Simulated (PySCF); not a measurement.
Gas-phase reaction: 4 BF(OH)₂ + F₂ + B₂O₂ → 4 HBO₂ + 2 BF₃.H₂O, at 800 K and a standard pressure of 1 bar. Level: r2SCAN/def2-TZVP†.

Method: PySCF energies plus ideal-gas RRHO corrections (1 bar). † marks an energy on the PBE0/def2-TZVP geometry and frequencies. All species are closed-shell singlets. Adducts (BF₃.H₂O) have no counterpoise correction, and HF, PBE, BLYP, B3LYP and PBE0 lack dispersion. BF(OH)₂, BF₃.H₂O: computed as isolated molecules; such fragments, hydroxides, amides, oligomers or adducts are transient or little studied in the gas. The harmonic model lacks anharmonicity and excited electronic states, which grow with temperature; levels with a mode under 35 cm⁻¹ are left out. Internal rotation in BF(OH)₂, BF₃.H₂O is treated as a harmonic vibration of one conformer, which makes the entropy rough.

| species | E (Ha) | H(800 K) − E (kJ/mol) | S°(800 K) (J/mol/K) |
|---|---|---|---|
| BF(OH)₂ | -276.51258 | 154.3 | 358.7 |
| F₂ | -199.51716 | 32.0 | 234.3 |
| B₂O₂ | -200.20812 | 84.2 | 313.5 |
| HBO₂ | -175.97066 | 94.0 | 298.2 |
| BF₃.H₂O | -401.01074 | 174.0 | 428.1 |
E: electronic energy; H − E holds the zero-point and thermal terms. 1 Ha = 2625.5 kJ/mol.

Work out ΔH°, ΔS°, ΔG° and log10 K from these numbers.

1. ΔE = 4×(-175.97066) + 2×(-401.01074) − 4×(-276.51258) − 1×(-199.51716) − 1×(-200.20812) = -0.12852 Ha = -337.4 kJ.
2. Δ(H − E) = 4×(94.0) + 2×(174.0) − 4×(154.3) − 1×(32.0) − 1×(84.2) = -9.4 kJ, so ΔH° = -346.8 kJ.
3. ΔS° = 4×(298.2) + 2×(428.1) − 4×(358.7) − 1×(234.3) − 1×(313.5) = 66.4 J/K; the number of gas molecules stays the same.
4. ΔG° = ΔH° − TΔS° = -346.8 − 800×(66.4)/1000 = -399.9 kJ.
5. log10 K = −ΔG°/(RT ln 10) = 26.10, with RT ln 10 = 15.32 kJ/mol; at standard pressures the products are favoured.
6. A shift of 10 kJ in ΔE would move log10 K by 0.65 here.
For scale, ΔH°(298 K) is -349 kJ at this level, -357 kJ at ωB97M-V/def2-TZVP†, and runs from -407 to -332 kJ over the 19 levels computed.
